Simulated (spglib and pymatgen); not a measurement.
Ba₅Si₃ in P4/ncc

Space group P4/ncc, origin choice 1 (No. 130); a = b = 8.5428 Å, c = 16.6406 Å, α = β = γ = 90.00°

| atom | site | symmetry | x | y | z |
|---|---|---|---|---|---|
| Ba | 16g | 1 | 0.1693 | 0.1973 | 0.1095 |
| Ba | 4c | 4.. | 0.5000 | 0.0000 | 0.2193 |
| Si | 8f | ..2 | 0.1013 | 0.1013 | 0.7500 |
| Si | 4c | 4.. | 0.5000 | 0.0000 | 0.0103 |

The cell is strained by -3 % along [111]; perpendicular directions and fractional coordinates are kept.

What space group results, and how do the sites split?

Monoclinic, point group 2/m (order 4, from 16), Pearson symbol mS64. Geometry alone; nothing is said of energy. Sites in one of the equivalent settings:

Space group C2/c (No. 15); a = 11.958 Å, b = 12.081 Å, c = 16.315 Å, α = γ = 90.00°, β = 91.66°

```json
[
 {"atom": "Ba", "site": "8f", "symmetry": "1", "x": "0.0140", "y": "0.0667", "z": "0.8905"},
 {"atom": "Ba", "site": "8f", "symmetry": "1", "x": "0.1833", "y": "0.2360", "z": "0.3905"},
 {"atom": "Ba", "site": "8f", "symmetry": "1", "x": "0.0140", "y": "0.5667", "z": "0.1095"},
 {"atom": "Ba", "site": "8f", "symmetry": "1", "x": "0.1833", "y": "0.2640", "z": "0.1095"},
 {"atom": "Ba", "site": "8f", "symmetry": "1", "x": "0.2500", "y": "0.0000", "z": "0.2193"},
 {"atom": "Si", "site": "8f", "symmetry": "1", "x": "0.3987", "y": "0.2500", "z": "0.2500"},
 {"atom": "Si", "site": "4e", "symmetry": "2", "x": "0.0000", "y": "0.1487", "z": "0.2500"},
 {"atom": "Si", "site": "4e", "symmetry": "2", "x": "0.0000", "y": "0.3513", "z": "0.2500"},
 {"atom": "Si", "site": "8f", "symmetry": "1", "x": "0.2500", "y": "0.0000", "z": "0.0103"}
]
```

The structure is the DFT-relaxed one (GGA, GGA+U or r2SCAN) of Materials Project entry mp-669320. By spglib and pymatgen, symprec 0.01 Å.
